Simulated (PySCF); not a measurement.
Gas-phase reaction: SiBr2 + 4 Si2H5 ⇌ 2 HBr + 3 c-Si3H6

Computed with PySCF (xtb for GFN2) and rigid-rotor harmonic-oscillator thermochemistry at 1 bar. † marks an energy on the PBE0/def2-TZVP geometry and frequencies; other levels use their own. MP2 freezes the core. Open shells (unrestricted): Si2H5 (multiplicity 2); the rest are closed-shell singlets. GFN2 has no spin-polarisation term. Br: all electrons, no relativistic terms. Si2H5, c-Si3H6: computed as isolated molecules; such fragments, hydroxides, amides, oligomers or adducts are transient or little studied in the gas. MP2 isn't extrapolated to the basis-set limit.

r2SCAN/def2-TZVP† gives ΔH°(298 K) = -132 kJ.

Question: What do MP2/def2-SVP†, GFN2-xTB, LDA/def2-TZVP† give?

Answer: MP2/def2-SVP†: -122 kJ; GFN2-xTB: 227 kJ; LDA/def2-TZVP†: -252 kJ. For scale, ΔH°(298 K) is -132 kJ at this level, -142 kJ at ωB97M-V/def2-TZVP†, and runs from -252 to 227 kJ over the 20 levels computed.
